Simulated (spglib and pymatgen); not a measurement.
Space group P-1 (No. 2); a = 6.0422 Å, b = 6.0538 Å, c = 6.0582 Å, α = 119.58°, β = 119.48°, γ = 90.67°

```tsv
atom	site	symmetry	x	y	z
Ba	2i	1	0.7467	0.2483	0.4973
Gd	1a	-1	0.0000	0.0000	0.0000
Mo	1e	-1	0.5000	0.5000	0.0000
O	2i	1	0.2763	0.2652	0.5264
O	2i	1	0.7589	0.2869	0.0089
O	2i	1	0.7134	0.7600	0.0130
```

Problem. List the spots of the zero-order Laue zone for the beam along [211].

Solution. one of each Friedel pair, out to 0.98 1/Å (kinematic intensities, thin crystal, no double diffraction; above 0.5 % of the strongest):

```
hkl      g (1/Å)  d (Å)  I (%)
-------  -------  -----  -----
0 1 -1     0.202  4.957    0.6
1 -1 -1    0.328  3.047    100
1 -2 0     0.386  2.593    1.9
0 2 -2     0.403  2.478     13
0 3 -3     0.605  1.652    0.9
2 -2 -2    0.656  1.524     61
2 0 -4     0.770  1.299    3.0
2 -4 0     0.771  1.297    2.6
0 4 -4     0.807  1.239     38
1 3 -5     0.870  1.149     15
1 -5 3     0.872  1.147     16
2 1 -5     0.892  1.121    0.7
3 -3 -3    0.984  1.016    9.7
```

Structure: Materials Project mp-1079839, relaxed with DFT. Analysis: spglib and pymatgen, 0.01 Å.
